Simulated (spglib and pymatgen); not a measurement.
An unreduced description of a crystal follows.

```
CELL_PARAMETERS angstrom
     -0.71304     2.96911     5.97260
     -4.13963    -1.63692     5.01797
     -0.73598    -6.48131    -1.56430
ATOMIC_POSITIONS crystal
  Ni 0.29973 0.68054 0.69416
  Ni 0.45923 0.52104 0.19416
  Ni 0.67984 0.04063 0.93437
  Ni 0.45923 0.78083 0.45396
  Ni 0.49884 0.88113 0.09387
  Ni 0.29973 0.28083 0.29446
  P  0.19944 0.44750 0.86083
  P  0.19944 0.11417 0.52750
  P  0.69944 0.28083 0.69416
```

Task: Determine the space group and list the independent atoms.

Result: Hexagonal, point group -6m2, Pearson symbol hP9; the primitive cell holds 9 atoms. Sites, in one of the equivalent choices of origin:

Space group P-62m (No. 189); a = 5.8197 Å, b = 5.8197 Å, c = 3.3358 Å, α = 90.00°, β = 90.00°, γ = 120.00°

```
atom  site  symmetry       x       y       z
----  ----  --------  ------  ------  ------
Ni      3g       m2m  0.3997  0.3997  0.5000
Ni      3f       m2m  0.0000  0.2598  0.0000
P       2c      -6..  0.3333  0.6667  0.0000
P       1b      -62m  0.0000  0.0000  0.5000
```

The structure is the DFT-relaxed one (GGA, GGA+U or r2SCAN) of Materials Project entry mp-21167. Worked out with spglib and pymatgen to 0.01 Å.
